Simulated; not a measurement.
# CaSiS3 (built on the sites of a database entry of CaSnO3): a soft mode frozen in, part 2 of 2

Wanted: the energy along a soft mode of CaSiS3 (built on the sites of a database entry of CaSnO3) and the structure at the end.

DFT LDA, scalar-relativistic, plane waves, PAW.

So far, highest frequency on the path or at a solved wavevector (cm⁻¹): step 2 (the dispersion) 476. Also lowest frequency on the path (cm⁻¹): step 2 -239.

The structure was built from a prototype and need not be the compound's stable phase.

### 5. Energy along the mode, all amplitudes (two of the runs are shown above)

An imaginary frequency means negative curvature, so the energy should fall and then rise again as anharmonic terms take over.

Numbers from this step:

```
depth at the lowest point sampled  : 244.5 meV/atom
largest atomic shift at that point : 0.6 Å
```

Energy from the parent against largest atomic shift:

```
largest atomic shift (Å)  energy from the parent (meV/atom)
                   0.000                                  0
                   0.040                              -1.39
                   0.080                              -5.54
                   0.140                              -16.8
                   0.220                              -40.4
                   0.320                              -82.1
                   0.450                               -152
                   0.600                               -245
```

Displacement at unit largest shift by atom:

```
atom  x (Å)  y (Å)  z (Å)  size
 Ca1   0.00   0.00   0.00  0.00
 Ca2   0.00   0.00   0.00  0.00
 Si3   0.00  -1.00   0.00  1.00
 Si4   0.00   1.00   0.00  1.00
  S5   0.00   0.00   0.44  0.44
  S6   0.00   0.00  -0.44  0.44
  S7   0.00   0.00   0.00  0.00
  S8   0.00   0.00   0.00  0.00
  S9   0.44   0.00   0.00  0.44
 S10  -0.44   0.00   0.00  0.44
```

The lowest of the steps tried is the last one, at 0.6 Å, 245 meV/atom below the parent; the bottom of the well need not coincide with a step.

### 6. Relaxation from the frozen mode

Starting from the lowest point found, all atoms and the cell are let go, so that strain and other modes of the same symmetry can join in.

input.yaml reads:

```yaml
crystal:
  lattice:
    - [4.9888460449, 4.9888460449, 0.0]
    - [4.9888460449, 0.0, 4.9888460449]
    - [4.9888460449, 0.0, -4.9888460449]
  atoms:
    - { symbol: Ca, position: [0.5, 0.25, 0.75] }
    - { symbol: Ca, position: [0.5, 0.75, 0.25] }
    - { symbol: Si, position: [-0.1202682934, 0.0601341467, 0.0601341467] }
    - { symbol: Si, position: [0.1202682934, 0.4398658533, 0.4398658533] }
    - { symbol: S, position: [0.5, 0.0264104646, 0.4735895354] }
    - { symbol: S, position: [0.5, 0.4735895354, 0.0264104646] }
    - { symbol: S, position: [0.0, 0.5, 0.0] }
    - { symbol: S, position: [0.0, 0.0, 0.5] }
    - { symbol: S, position: [0.5, 0.0264104646, 0.0264104646] }
    - { symbol: S, position: [0.5, 0.4735895354, 0.4735895354] }
kpoints:
  mp_grid: { grid: [6, 6, 6] }
hamiltonian:
  xc: lda
scf:
  occupations: { method: methfessel_paxton, width: 0.15 }
output:
  forces: true
  stress: true
  eigenvalues: true
  write_density: true
  write_potential: true
  elf: true
  volumetric_format: npy
relax:
  adjacent_minimum: "off"
  f_tol: 0.002
  max_steps: 120
  cell: { stress_tol: 0.03 }
```

Launch:

```
dft run input.yaml --threads 4 --pin off --max-ram 7168MiB --backend cpu --events-out ev --progress --plain --runs-dir out
```

Numbers of over 12 decimals in the logs are rounded to 6 here.

Log:

```text
[...]
Crystal: 10 atoms, lattice volume = 248.331 Å³
Basis set: ecut = 420 eV, 4909 PW (Γ)
Bands: 42, of which v1, the nominal top of the filled ones, is band 32 counted from 1 (31 counted from 0)
Symmetry: 16 space group operations
[...]
k-points: 30 of 216
[...]
SCF iter   1: F=—  HF=-9977.959980 eV  |F-HF|=—  |Δ(HF+E_count)|=         —  Δρ=5.71e-3  dr2=9.34e-2  ethr=1.77e-3  ⟨swp⟩=11.3  Hψ=6461  notcnv=0
[...]
SCF iter   8: F=-9977.935076 eV  HF=-9977.935076 eV  |F-HF|=2.55e-8  |Δ(HF+E_count)|=   3.12e-8  S|Δr|=    0.00e0  Δρ=2.33e-6  dr2=3.08e-8  ethr=1.56e-10  ⟨swp⟩=13.6  Hψ=8122  notcnv=0
SCF 1 converged in 8 iterations: F = -9977.935076 eV  dr2 = 3.08e-8
[...]
relax step   1: F+E_penalty+E_count = -9977.93507588 eV  Δ(F+E_penalty+E_count) = +0.000e0 eV  max|allowed force component| = 2.133e0 eV/Å  Δτ_max = 0.0000 Å  P = +0.823 GPa  Ω = 248.331 Å³  (8 SCF iters, dr2 threshold 1.00e-7 eV, accepted)
Crystal: 10 atoms, lattice volume = 253.571 Å³
Basis set: ecut = 420 eV, 4957 PW (Γ)
[...]
SCF iter   8: F=-9979.270940 eV  HF=-9979.270940 eV  |F-HF|=1.61e-7  |Δ(HF+E_count)|=   1.41e-7  S|Δr|=    0.00e0  Δρ=5.28e-6  dr2=1.91e-7  ethr=1.56e-9  ⟨swp⟩=13.9  Hψ=9139  notcnv=0
SCF 2 converged in 8 iterations: F = -9979.270940 eV  dr2 = 1.91e-7
relax step   2: F+E_penalty+E_count = -9979.27093990 eV  Δ(F+E_penalty+E_count) = -1.336e0 eV  max|allowed force component| = 1.977e0 eV/Å  Δτ_max = 0.1999 Å  P = +1.136 GPa  Ω = 253.571 Å³  energy of the carried Pulay correction = -3.002e-4 eV  (8 SCF iters, dr2 threshold 1.00e-6 eV, accepted)
Crystal: 10 atoms, lattice volume = 258.535 Å³
Basis set: ecut = 420 eV, 5029 PW (Γ)
[...]
SCF iter   8: F=-9980.495648 eV  HF=-9980.495648 eV  |F-HF|=1.43e-7  |Δ(HF+E_count)|=   9.45e-7  S|Δr|=    0.00e0  Δρ=8.44e-6  dr2=2.74e-7  ethr=1.56e-9  ⟨swp⟩=15.1  Hψ=10418  notcnv=0
SCF 3 converged in 8 iterations: F = -9980.495648 eV  dr2 = 2.74e-7
relax step   3: F+E_penalty+E_count = -9980.49564802 eV  Δ(F+E_penalty+E_count) = -1.225e0 eV  max|allowed force component| = 1.611e0 eV/Å  Δτ_max = 0.1985 Å  P = +2.338 GPa  Ω = 258.535 Å³  energy of the carried Pulay correction = -5.788e-4 eV  (8 SCF iters, dr2 threshold 1.00e-6 eV, accepted)
[... from here on, the SCF cycles and remarks between the steps are left out ...]
relax step   4: F+E_penalty+E_count = -9981.51519538 eV  Δ(F+E_penalty+E_count) = -1.020e0 eV  max|allowed force component| = 1.488e0 eV/Å  Δτ_max = 0.1955 Å  P = +2.171 GPa  Ω = 270.939 Å³  energy of the carried Pulay correction = -1.252e-3 eV  (8 SCF iters, dr2 threshold 1.00e-6 eV, accepted)
relax step   5: F+E_penalty+E_count = -9981.73972386 eV  Δ(F+E_penalty+E_count) = -2.245e-1 eV  max|allowed force component| = 1.774e0 eV/Å  Δτ_max = 0.1901 Å  P = +2.903 GPa  Ω = 280.036 Å³  energy of the carried Pulay correction = -1.725e-3 eV  (8 SCF iters, dr2 threshold 1.00e-6 eV, accepted)
relax step   6: F+E_penalty+E_count = -9982.00253343 eV  Δ(F+E_penalty+E_count) = -2.628e-1 eV  max|allowed force component| = 6.467e-1 eV/Å  Δτ_max = 0.0608 Å  P = -1.343 GPa  Ω = 311.258 Å³  energy of the carried Pulay correction = -3.235e-3 eV  (8 SCF iters, dr2 threshold 1.00e-6 eV, accepted)
relax step   7: F+E_penalty+E_count = -9982.06110024 eV  Δ(F+E_penalty+E_count) = -5.857e-2 eV  max|allowed force component| = 1.190e-1 eV/Å  Δτ_max = 0.0291 Å  P = +0.085 GPa  Ω = 304.555 Å³  energy of the carried Pulay correction = -2.925e-3 eV  (7 SCF iters, dr2 threshold 1.00e-6 eV, accepted)
relax step   8: F+E_penalty+E_count = -9982.06600427 eV  Δ(F+E_penalty+E_count) = -4.904e-3 eV  max|allowed force component| = 4.063e-2 eV/Å  Δτ_max = 0.0068 Å  P = +0.030 GPa  Ω = 304.402 Å³  energy of the carried Pulay correction = -2.918e-3 eV  (6 SCF iters, dr2 threshold 8.85e-7 eV, accepted)
relax step   9: F+E_penalty+E_count = -9982.06627772 eV  Δ(F+E_penalty+E_count) = -2.735e-4 eV  max|allowed force component| = 7.628e-4 eV/Å  Δτ_max = 0.0031 Å  P = +0.001 GPa  Ω = 304.952 Å³  energy of the carried Pulay correction = -2.944e-3 eV  (6 SCF iters, dr2 threshold 1.03e-7 eV, accepted)
relax step  10: F+E_penalty+E_count = -9982.07998596 eV  Δ(F+E_penalty+E_count) = -1.371e-2 eV  max|allowed force component| = 3.952e-3 eV/Å  Δτ_max = 0.0000 Å  P = +0.067 GPa  Ω = 304.952 Å³  stress off target by 8.52e-2 GPa  SCF on the basis re-selected at this cell (its energy is not comparable with the rows above)  (7 SCF iters)
relax step  11: F+E_penalty+E_count = -9982.08019890 eV  Δ(F+E_penalty+E_count) = -2.129e-4 eV  max|allowed force component| = 4.039e-3 eV/Å  Δτ_max = 0.0027 Å  P = +0.003 GPa  Ω = 305.943 Å³  energy of the carried Pulay correction = -5.547e-5 eV  (7 SCF iters, dr2 threshold 1.82e-8 eV, accepted)
relax step  12: F+E_penalty+E_count = -9982.08020209 eV  Δ(F+E_penalty+E_count) = -3.184e-6 eV  max|allowed force component| = 3.916e-4 eV/Å  Δτ_max = 0.0003 Å  P = -0.001 GPa  Ω = 305.982 Å³  energy of the carried Pulay correction = -5.753e-5 eV  (6 SCF iters, dr2 threshold 1.02e-9 eV, accepted)
[...]
SCF iter   7: F=-9982.080263 eV  HF=-9982.080263 eV  |F-HF|=9.09e-12  |Δ(HF+E_count)|=  1.09e-11  S|Δr|=    0.00e0  Δρ=4.38e-8  dr2=1.40e-11  ethr=1.00e-12  ⟨swp⟩=8.4  Hψ=6274  notcnv=0
SCF 13 converged in 7 iterations: F = -9982.080263 eV  dr2 = 1.40e-11
relax step  13: F+E_penalty+E_count = -9982.08026285 eV  Δ(F+E_penalty+E_count) = -6.076e-5 eV  max|allowed force component| = 4.035e-4 eV/Å  Δτ_max = 0.0000 Å  P = -0.001 GPa  Ω = 305.982 Å³  stress off target by 3.05e-3 GPa  SCF on the basis re-selected at this cell (its energy is not comparable with the rows above)  (7 SCF iters)
[...]
SCF converged after 7 iterations
[...]
Free energy (F): -9982.080263 eV
[...]
Internal energy: -9982.075128 eV  (E = F + TS)
E sigma→0 (E₀):  -9982.078979 eV
Entropy (-TS):   -0.005135 eV (-0.514 meV/atom)
Fermi energy:    1.986962 eV
[...]
--- Forces (eV/Å), atoms counted from 1 ---
  atom   1  Ca     0.00000000    -0.00000000    -0.00000000
  atom   2  Ca     0.00000000    -0.00000000    -0.00000000
  atom   3  Si     0.00000000     0.00023300    -0.00000000
  atom   4  Si     0.00000000    -0.00023300     0.00000000
  atom   5  S     -0.00000000    -0.00000000     0.00040349
  atom   6  S      0.00000000     0.00000000    -0.00040349
  atom   7  S      0.00000000     0.00000000     0.00000000
  atom   8  S     -0.00000000     0.00000000    -0.00000000
  atom   9  S      0.00040349    -0.00000000     0.00000000
  atom  10  S     -0.00040349     0.00000000    -0.00000000
  max |Σ_I F_I| component: 6.97e-18 eV/Å
--- Stress (GPa, compression-positive) ---
       -0.000315      -0.000000       0.000000
       -0.000000      -0.003054       0.000000
        0.000000       0.000000      -0.000315
  P = ⅓ Tr σ = -0.0012 GPa (-0.012 kbar)
--- Band table (eV; the first three rows and the last of 30) ---
  k-point 0: bands = [... 28 lower, 1.4060, 1.7853, 1.7853, 2.0753, 2.0753, 2.5690, 3.7046, 6.0744, ... 6 higher]
  k-point 1: bands = [... 28 lower, 1.4226, 1.7229, 1.7908, 2.0069, 2.0760, 2.4861, 3.7808, 6.0735, ... 6 higher]
  k-point 2: bands = [... 28 lower, 1.4496, 1.5774, 1.8058, 1.8635, 2.0739, 2.3577, 3.9613, 5.7642, ... 6 higher]
  k-point 29: bands = [... 28 lower, 1.4797, 1.4797, 1.5516, 1.5779, 1.5779, 2.3355, 3.4988, 5.4945, ... 6 higher]
--- Relaxed structure (11 steps of the walk, 11 accepted, 2 SCFs on fresh bases) ---
  F+E_penalty+E_count = -9982.08026285 eV   max|allowed force component| = 4.035e-4 eV/Å   (the final SCF, on the basis selected at the relaxed cell)
  cell:  # Å, volume = 305.9818 Å³
    - [5.441564, 5.166757, 0]
    - [5.441564, 0.0, 5.441564]
    - [5.441564, 0.0, -5.441564]
  atoms:
    - { symbol: Ca, position: [0.5, 0.25, 0.75] }
    - { symbol: Ca, position: [0.5, 0.75, 0.25] }
    - { symbol: Si, position: [-0.268970, 0.134485, 0.134485] }
    - { symbol: Si, position: [0.268970, 0.365515, 0.365515] }
    - { symbol: S, position: [0.5, 0.064402, 0.435598] }
    - { symbol: S, position: [0.5, 0.435598, 0.064402] }
    - { symbol: S, position: [0, 0.5, 0.0] }
    - { symbol: S, position: [0, 0.0, 0.5] }
    - { symbol: S, position: [0.5, 0.064402, 0.064402] }
    - { symbol: S, position: [0.5, 0.435598, 0.435598] }
```

Elapsed: 84 s, on 4 threads of Arm Neoverse V2, shared host; peak memory 0.83 GiB.

The steps of the relaxation:

```
step  energy less that of the first step (eV)  largest force component (eV/Å)  pressure (GPa)  volume (Å³)
   1                                   0.0000                          2.1326            0.82       248.33
   2                                  -1.3359                          1.9770            1.14       253.57
   3                                  -2.5606                          1.6112            2.34       258.54
   4                                  -3.5801                          1.4883            2.17       270.94
   5                                  -3.8046                          1.7742            2.90       280.04
   6                                  -4.0675                          0.6467           -1.34       311.26
   7                                  -4.1260                          0.1190            0.08       304.56
   8                                  -4.1309                          0.0406            0.03       304.40
   9                                  -4.1312                          0.0008            0.00       304.95
 10*                                  -4.1449                          0.0040            0.07       304.95
  11                                  -4.1451                          0.0040            0.00       305.94
  12                                  -4.1451                          0.0004            0.00       305.98
 13*                                  -4.1452                          0.0004            0.00       305.98
```

Relaxation steps marked * repeat the geometry before them on a plane-wave basis chosen anew for their cell, so energy and pressure can jump there.

Forces are held to the 16 operations that the run works with; a distortion that breaks them can't arise in this run.

```
conventional cell, symmetrised  before   after   change
                         a (Å)   7.055   7.696   +9.1 %
                         b (Å)   7.055   7.696   +9.1 %
                         c (Å)   9.978  10.334   +3.6 %
              volume (Å³/atom)   24.83   30.60  +23.2 %
```

The atoms that moved most (Å, as changes of fractional coordinates times the final cell):

```
atom      dx      dy      dz  length
 Si4   0.000   0.768   0.000   0.768
 Si3   0.000  -0.768   0.000   0.768
  S9   0.413   0.000   0.000   0.413
  S6   0.000   0.000  -0.413   0.413
  S5   0.000   0.000   0.413   0.413
 S10  -0.413   0.000   0.000   0.413
```

Final coordinates:

```xyz
10
Lattice="5.4416 5.1668 0.0000 5.4416 0.0000 5.4416 5.4416 0.0000 -5.4416" Properties=species:S:1:pos:R:3 pbc="T T T"
Ca    8.1623    2.5834   -2.7208
Ca    8.1623    2.5834    2.7208
Si    0.0000   -1.3897    0.0000
Si    5.4416    1.3897    0.0000
S     5.4416    2.5834   -2.0199
S     5.4416    2.5834    2.0199
S     2.7208    0.0000    2.7208
S     2.7208    0.0000   -2.7208
S     3.4217    2.5834    0.0000
S     7.4615    2.5834    0.0000
```

This step gave:

```
pressure        : -0.001228 GPa
volume per atom : 30.60 Å³
```

ELF in the ac plane of the conventional cell at fractional y = 0.000, with atoms of Ca and Si and S within 0.2 Å of it. It is the smooth field of the valence electrons, not physical close to the nuclei.

Values, 13 rows by 16 columns, each cell a mean:
```
0.33 0.39 0.26 0.15 0.12 0.07 0.40 0.75 0.78 0.58 0.11 0.10 0.14 0.20 0.36 0.36
0.56 0.57 0.45 0.13 0.05 0.13 0.32 0.44 0.45 0.36 0.20 0.06 0.08 0.32 0.58 0.52
0.95 0.91 0.54 0.09 0.13 0.56 0.82 0.72 0.65 0.82 0.69 0.26 0.06 0.34 0.84 0.95
0.85 0.61 0.16 0.04 0.27 0.68 0.83 0.56 0.44 0.79 0.77 0.43 0.07 0.08 0.45 0.80
0.11 0.03 0.01 0.03 0.16 0.41 0.57 0.62 0.63 0.60 0.48 0.24 0.05 0.01 0.02 0.09
0.00 0.00 0.00 0.01 0.01 0.04 0.29 0.59 0.63 0.42 0.10 0.02 0.01 0.00 0.00 0.00
0.00 0.00 0.00 0.01 0.01 0.10 0.65 0.83 0.81 0.79 0.25 0.01 0.01 0.00 0.00 0.00
0.00 0.00 0.00 0.01 0.02 0.06 0.21 0.46 0.49 0.31 0.08 0.03 0.01 0.00 0.00 0.00
0.24 0.10 0.02 0.03 0.21 0.52 0.71 0.76 0.76 0.74 0.61 0.32 0.06 0.01 0.05 0.19
0.92 0.74 0.26 0.04 0.25 0.68 0.82 0.48 0.31 0.77 0.77 0.41 0.06 0.12 0.59 0.90
0.91 0.88 0.56 0.11 0.10 0.48 0.78 0.80 0.77 0.82 0.62 0.19 0.06 0.37 0.83 0.91
0.43 0.49 0.39 0.13 0.06 0.08 0.21 0.37 0.41 0.27 0.11 0.06 0.09 0.29 0.51 0.43
0.38 0.38 0.23 0.16 0.13 0.08 0.50 0.82 0.82 0.68 0.16 0.11 0.15 0.19 0.33 0.39
```
Columns run along a (7.7 Å), rows up along c (10.3 Å), edges of the conventional cell, whose origin can differ from the input's. Atoms in or near the plane, at fractional coordinates: Ca at (0.50, 0.50), Ca at (0.50, 0.00), Si at (0.00, 0.88), Si at (0.00, 0.12), S at (0.50, 0.75), S at (0.50, 0.25).

Valence density in the ac plane of the conventional cell at fractional y = 0.000, with atoms of Ca and Si and S within 0.2 Å of it. It is the smooth field of the valence electrons, not physical close to the nuclei.

Values in e/Å³, 13 rows by 16 columns, each cell a mean:
```
0.3 0.4 0.3 0.2 0.1 0.1 0.7 2.9 3.6 1.3 0.2 0.1 0.2 0.2 0.3 0.3
0.2 0.3 0.2 0.1 0.1 0.1 0.2 0.4 0.4 0.2 0.1 0.1 0.1 0.2 0.3 0.2
0.3 0.2 0.1 0.0 0.0 0.2 0.6 1.0 0.9 0.8 0.2 0.1 0.0 0.1 0.2 0.3
0.1 0.0 0.0 0.0 0.0 0.2 0.7 0.9 0.8 0.9 0.3 0.1 0.0 0.0 0.0 0.0
0.0 0.0 0.0 0.0 0.0 0.1 0.2 0.5 0.6 0.3 0.1 0.0 0.0 0.0 0.0 0.0
0.0 0.0 0.0 0.0 0.0 0.0 0.4 1.6 2.0 0.7 0.1 0.0 0.0 0.0 0.0 0.0
0.0 0.0 0.0 0.0 0.0 0.1 1.1 4.7 5.6 2.1 0.2 0.0 0.0 0.0 0.0 0.0
0.0 0.0 0.0 0.0 0.0 0.0 0.2 0.9 1.2 0.4 0.1 0.0 0.0 0.0 0.0 0.0
0.0 0.0 0.0 0.0 0.0 0.1 0.3 0.7 0.7 0.4 0.1 0.0 0.0 0.0 0.0 0.0
0.1 0.1 0.0 0.0 0.0 0.2 0.7 0.9 0.7 0.9 0.3 0.1 0.0 0.0 0.0 0.1
0.3 0.3 0.1 0.0 0.0 0.1 0.5 0.9 0.9 0.6 0.2 0.1 0.0 0.1 0.2 0.3
0.1 0.3 0.2 0.1 0.1 0.1 0.2 0.4 0.5 0.2 0.1 0.1 0.1 0.2 0.3 0.2
0.4 0.4 0.3 0.2 0.1 0.1 0.9 3.8 4.7 1.7 0.2 0.1 0.2 0.2 0.3 0.4
```
Columns run along a (7.7 Å), rows up along c (10.3 Å), edges of the conventional cell, whose origin can differ from the input's. Atoms in or near the plane, at fractional coordinates: Ca at (0.50, 0.50), Ca at (0.50, 0.00), Si at (0.00, 0.88), Si at (0.00, 0.12), S at (0.50, 0.75), S at (0.50, 0.25).

Electrostatic potential energy in the ac plane of the conventional cell at fractional y = 0.000, with atoms of Ca and Si and S within 0.2 Å of it. With pseudopotentials it is smooth inside the atoms' cores, unlike the true potential.

Ten even steps from '0' (-53 eV) to '9' (8 eV), each cell a mean:
```
678999986200479999886
137899998645789999851
016899999888999999730
027999999888999999841
678999998534799999986
999999996343489999999
999999997333589999999
999999998756899999999
999999999988999999999
999999998877899999999
999999987423689999999
999999985100379999999
999999986200479999999
999999998645789999999
999999999888999999999
999999999888999999999
999999998534799999999
999999996343489999999
889999997333589999998
358999998756899999874
016899999988999999730
016899998877899999730
257999987423689999863
788999985100379999987
```
Columns run along a (7.7 Å; values clipped at the 3rd and 97th percentile), rows up along c (10.3 Å), edges of the conventional cell, whose origin can differ from the input's. Atoms in or near the plane, at fractional coordinates: Ca at (0.50, 0.50), Ca at (0.50, 0.00), Si at (0.00, 0.88), Si at (0.00, 0.12), S at (0.50, 0.75), S at (0.50, 0.25).

The distorted start has space group I4/mmm; the relaxation ends in I4/mmm.

### 7. What came out

```yaml
unstable_mode_of_the_parent: q = (-0.5, -0.5, -0.5), 239i cm⁻¹
depth_at_the_lowest_point_sampled: 245 meV/atom
largest_atomic_shift_at_that_point: 0.6 Å
space_group_reached_within_0p01_a: I4/mmm
energy_gained_over_the_parent_first_relaxation_on_the_mesh_of_the_frozen_mode: 659 meV/atom
volume_per_atom_phase_reached: 30.6 Å³
```

What this shows: Along this mode the structure falls into I4/mmm, 659 meV/atom below the parent. At the parent's cell the well is 244.5 meV/atom deep on the steps tried, with its lowest point at a shift of 0.6 Å. That is the last step tried, so the steps alone don't bracket the bottom of the well. Relaxing atoms and cell changes the gain by +414.57 meV/atom against the lowest step (energies at zero smearing). Most of the total comes from this relaxation. The modes of the phase reached were not computed on this path. Of the 6 patterns followed to their end from this parent, this one ends 802 meV/atom above the lowest, Imma. Each path keeps the symmetry of its pattern, so a lower phase may lie along a pattern not tried. With no gap, or one that is small against the smearing, the frequencies hang on the k mesh and the smearing, most of all near Kohn anomalies. The volume moved by more than a tenth on the k mesh of the start, so the energy gain is rough. A phonon run warned that its eigensolver left some bands unconverged in a pass. The starting cell was built on a prototype and not taken from a measurement, so the phase need not exist.

[Logs are printed without paths, hosts, clocks, repeated set-up lines and the standing remarks that a program may print on its own settings, such as how far it seeks lower states.]

[Hosts, paths, dates, database ids (printed as entryN), source tags and the programs' standing remarks are cut or masked in the printed files.]
